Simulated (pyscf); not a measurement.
PySCF, gas phase, ωB97X-D3(BJ)/def2-SVP geometries. MP2 and CC: frozen core, UHF for open shells. ΔMP2 is the change of the MP2 total energy from the triple- to the quadruple-zeta basis.

Q: What is the homolytic dissociation enthalpy (298 K, CCSD(T)/def2-TZVPP + ΔMP2(QZVPP)) of the O–Si bond of H₃Si–O–SiH₂–Cl (SMILES [SiH3]O[SiH2]Cl), to SiH₃• + •O–SiH₂–Cl?

A: O–Si to SiH₃• + •O–SiH₂–Cl: 129.7 kcal/mol. •O–SiH₂–Cl lies 26.1 kcal/mol over its isomer HO–SiH•–Cl, and others may lie lower still (electronic energy, ωB97M-D3(BJ)). The CCSD(T) − MP2 part came from the unnamed code, without density fitting, on the same reference.
